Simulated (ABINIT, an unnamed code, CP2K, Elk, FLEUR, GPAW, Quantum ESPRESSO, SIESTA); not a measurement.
Code comparison for BaTe (Fm-3m, 2 atoms in the cell)

Self-consistent single point.

```xyz
2
Lattice="0.0000 3.5000 3.5000 3.5000 0.0000 3.5000 3.5000 3.5000 0.0000" Properties=species:S:1:pos:R:3 pbc="T T T"
Ba     0.0000     0.0000     0.0000
Te     3.5000     3.5000     3.5000
```

All programs got the same cell, k-point mesh and kind of occupations (in the unnamed code's words: kpoints.mp_grid.grid = 8 8 8; scf.occupations.method = fermi_dirac; scf.occupations.width = 0.0007 Ry); potentials, basis and cutoffs are each program's usual ones.

```csv
code,model,pressure (GPa),gap on the mesh (eV),k-points,cutoff
Quantum ESPRESSO,"PBE, PseudoDojo standard norm-conserving (PBE) pseudopotentials",0.79,1.604,29,85 Ry
GPAW,"PBE, GPAW PAW datasets PBE (gpaw-data 1.0.1)",1.02,1.542,29,600 eV
Elk,"PBE, all-electron FP-LAPW, Elk's shipped species files, APW+lo basis with extra local orbitals",–,1.603,29,rgkmax 7.5
unnamed code,"PBE, default PAW files",0.83,1.602,29,default
CP2K,"PBE, GPW, DZVP-MOLOPT-SR-GTH basis, GTH-PBE potentials (GTH_POTENTIALS)",1.72,2.104,260,grid 500 Ry
FLEUR,"PBE, all-electron FLAPW (FLEUR), scalar-relativistic valence",–,1.600,29,Kmax 3.8 1/bohr
ABINIT,"PBE, norm-conserving pseudopotentials (PseudoDojo nc-sr-05 PBE standard)",0.79,1.604,29,82 Ry
SIESTA,"GGA PBE, numerical atomic orbitals TZP, PseudoDojo PBE standard norm-conserving potentials (rewritten from UPF to PSML)",1.37,2.629,296,grid 350 Ry
```

A dash marks a value that a program does not give, or that is left out as unsure.

Gaps are read on the mesh.

The spread over the programs that give each value: pressure within 0.93 GPa; gap on the mesh within 1.087 eV.

The starting cell has typed, rounded lattice constants, without a prior relaxation at this level. On the unnamed code's run: Spin-orbit coupling is off.

Q: Why do the programs differ, and what cannot be compared?

A: Differences of this kind can come from the potentials, where these differ, and from what each basis and cutoff leave unconverged. The valence holds different numbers of electrons (Quantum ESPRESSO 26, GPAW 16, the unnamed code 26, CP2K 16, FLEUR 26, ABINIT 26, SIESTA 26). The zero of total energies and Fermi levels follows the potentials and each program's conventions, so they are not compared here. CP2K and SIESTA use small atom-centred bases, whose incompleteness enters pressures, forces and empty levels differently from a plane-wave cutoff. Elk and FLEUR treat all electrons, but the usual bases taken here (sphere radii, linearisation, local orbitals, empty states) were not tested for convergence, so the values are no reference for the others. The unnamed code's pressure is given at a fixed set of plane waves, as the other plane-wave codes print theirs. The unnamed code's smearing width was typed in Ry to four decimals, so it matches the others to a few per cent. The programs reduce the same mesh by symmetry to different extents, which changes the work and not the result. In the gap, CP2K (by 0.501) and SIESTA (by 1.026) lie more than 0.12 eV from the median of the plane-wave programs.

Keys are those of the unnamed code.
